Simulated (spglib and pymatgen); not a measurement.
Simulated powder pattern, Fe Kα, λ = 1.93735 Å (kinematic, ideal powder, no thermal factors, no anomalous dispersion; the 14 strongest lines at most, above 1 %, up to 2θ = 90°):

| 2θ (°) | I/Imax (%) |
|---|---|
| 24.43 | 43 |
| 34.38 | 73 |
| 35.26 | 69 |
| 44.51 | 100 |
| 50.07 | 24 |
| 51.10 | 23 |
| 57.07 | 12 |
| 68.67 | 43 |
| 69.74 | 42 |
| 72.47 | 11 |
| 74.56 | 10 |
| 77.85 | 11 |
| 87.95 | 11 |
| 88.45 | 11 |

Problem. To which candidate does the pattern belong?
A) SbAsO3, P2₁/c (No. 14), a = 4.5824 Å, b = 13.1808 Å, c = 6.8043 Å, α = γ = 90.00°, β = 126.87°
B) AgSbO3, Fd-3m, origin choice 1 (No. 227), a = b = c = 10.2814 Å, α = β = γ = 90.00°
C) Re2SbO6, C2/c (No. 15), a = 16.0883 Å, b = 4.9589 Å, c = 5.5048 Å, α = γ = 90.00°, β = 91.70°
D) CrSbO4, Cmmm (No. 65), a = 6.3972 Å, b = 6.5550 Å, c = 3.0834 Å, α = β = γ = 90.00°

Solution. D, CrSbO4, Cmmm (No. 65), a = 6.3972 Å, b = 6.5550 Å, c = 3.0834 Å, α = β = γ = 90.00°

Other candidates: AgSbO3, DFT-relaxed, Materials Project mp-540872; Re2SbO6, DFT-relaxed, Materials Project mp-15910; SbAsO3, DFT-relaxed, Materials Project mp-28109.

Structure: Materials Project mp-33857, relaxed with DFT. By spglib and pymatgen, symprec 0.01 Å.
